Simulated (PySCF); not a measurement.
C2H6O2Si2, SMILES O1[SiH2][SiH2]OC=C1.

Geometry: B3LYP-D3(BJ)/def2-SVP. This is a generated structure with no PubChem entry under its InChIKey; it may be hypothetical.

The numbers are results of TDA-PBE/def2-SVPD (PySCF 2.14.0), not measurements.

Vertical excitations. Isolated molecule, no solvent. State labels are in the subgroup C2.

```
state  symmetry  energy (eV)  λ (nm)      f                          main pairs
-----  --------  -----------  ------  -----  ----------------------------------
S1            B         3.52     353  0.001                     HOMO→LUMO 100 %
S2            A         4.50     276  0.000                   HOMO→LUMO+1 100 %
S3            A         5.02     247  0.005  HOMO−1→LUMO 59 %, HOMO→LUMO+3 41 %
S4            B         5.05     246  0.020  HOMO→LUMO+2 63 %, HOMO→LUMO+4 36 %
S5            A         5.16     240  0.036  HOMO→LUMO+3 58 %, HOMO−1→LUMO 38 %
S6            A         5.73     216  0.013                    HOMO→LUMO+5 96 %
S7            B         5.74     216  0.008  HOMO→LUMO+6 81 %, HOMO→LUMO+4 15 %
S8            B         6.11     203  0.040                  HOMO−1→LUMO+1 88 %
S9            A         6.16     201  0.004                  HOMO−1→LUMO+2 95 %
S10           A         6.20     200  0.003                    HOMO→LUMO+7 91 %
T1            B         3.38     367      0                     HOMO→LUMO 100 %
T2            B         4.16     298      0  HOMO→LUMO+2 80 %, HOMO→LUMO+4 17 %
T3            A         4.41     281      0                    HOMO→LUMO+1 92 %
T4            A         4.47     278      0                    HOMO−1→LUMO 91 %
```
Triplets are in the Tamm–Dancoff approximation.
